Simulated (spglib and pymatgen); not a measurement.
```cif
data_Cl12Tc4
_chemical_formula_sum 'Tc4 Cl12'
_space_group_name_H-M_alt 'C2/m'
_space_group_IT_number 12
_space_group_name_Hall '-C 2y'
_cell_length_a 6.17120
_cell_length_b 9.68017
_cell_length_c 6.67863
_cell_angle_alpha 90.000
_cell_angle_beta 107.530
_cell_angle_gamma 90.000
loop_
_atom_site_label
_atom_site_type_symbol
_atom_site_symmetry_multiplicity
_atom_site_Wyckoff_symbol
_atom_site_fract_x
_atom_site_fract_y
_atom_site_fract_z
_atom_site_occupancy
Tc1 Tc 4 g 0.00000 0.14170 0.00000 1
Cl1 Cl 4 i 0.24084 0.00000 0.25274 1
Cl2 Cl 8 j 0.23442 0.32967 0.20244 1
```

**Question.** Decompose the zone-centre vibrations into irreducible representations and say which are IR or Raman active.

**Answer.** Point group 2/m, 8 atoms in the primitive cell, 24 modes. Γ = 6Ag + 6Bg + 5Au + 7Bu. Acoustic: Au + 2Bu. IR active: 4Au + 5Bu. Raman active: 6Ag + 6Bg. Silent: none. (Labels as in phonopy's character tables, standard setting.)

The structure is the DFT-relaxed one (GGA, GGA+U or r2SCAN) of Materials Project entry mp-1078708. Worked out with spglib and pymatgen to 0.01 Å.
